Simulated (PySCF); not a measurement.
Gas-phase reaction: 3 B₂O₂ + (HBO₂)₃ ⇌ 4 B₂O₃ + BH₃

Computed with PySCF (xtb for GFN2) and rigid-rotor harmonic-oscillator thermochemistry at 1 bar. The comparison is the NASA 1993 polynomial table, which mixes measured and estimated data. S°(298 K) at PBE0/def2-TZVP differs from the NASA 1993 table for (HBO₂)₃ (+10 J/mol/K); whether the harmonic model or the table's entry is off was not settled. † marks an energy on the PBE0/def2-TZVP geometry and frequencies; other levels use their own. CCSD(T) freezes the core. All species are closed-shell singlets. B3LYP is the form with VWN-RPA correlation. For this reaction the table lies outside the span of B3LYP, M06-2X, MP2, r2SCAN, ωB97M-V, ωB97X-V in their largest bases here; which side is off was not settled. CCSD(T) isn't extrapolated to the basis-set limit. The harmonic model lacks anharmonicity and excited electronic states, which grow with temperature; levels with a mode under 35 cm⁻¹ are left out. Internal rotation in (HBO₂)₃ is treated as a harmonic vibration of one conformer, which makes the entropy rough. Soft modes under 120 cm⁻¹ make the harmonic entropy rough for B₂O₃. The table's entry may be an old estimate for B₂O₂, (HBO₂)₃, B₂O₃, BH₃ (not checked at source). Warning, large T1 diagnostic: B₂O₂ (CCSD(T)/def2-SVP†). Warning, point group unlike the PBE0 one: B₂O₃ (GFN2-xTB).

ΔH° and ΔS° at 298 K: table 403 kJ, 248 J/K; B3LYP/def2-TZVP† 310 kJ, 229 J/K; BLYP/def2-TZVP† 285 kJ, 229 J/K; CCSD(T)/def2-SVP† 385 kJ, 229 J/K; GFN2-xTB -172 kJ, 219 J/K.

Task: With the heat capacities included, give log10 K at 500, 1400, 1800, 2000, 2500 K for each.

Result: 
```
T (K)  table  B3LYP/def2-TZVP†  BLYP/def2-TZVP†  CCSD(T)/def2-SVP†  GFN2-xTB
-----  -----  ----------------  ---------------  -----------------  --------
500    -29.2             -20.5            -17.9              -28.4      29.4
1400    -3.1              -0.4              0.6               -3.2      17.7
1800    -0.1               2.0              2.7               -0.2      16.2
2000     1.0               2.8              3.4                0.8      15.6
2500     2.8               4.2              4.7                2.6      14.7
```
Ten kJ in ΔG° is worth 1.04 decades in K at 500 K and 0.21 at 2500 K. Holding ΔH° and ΔS° at their 298 K values would give 4.5 (table), 5.5 (B3LYP/def2-TZVP†), 6.0 (BLYP/def2-TZVP†) at 2500 K.
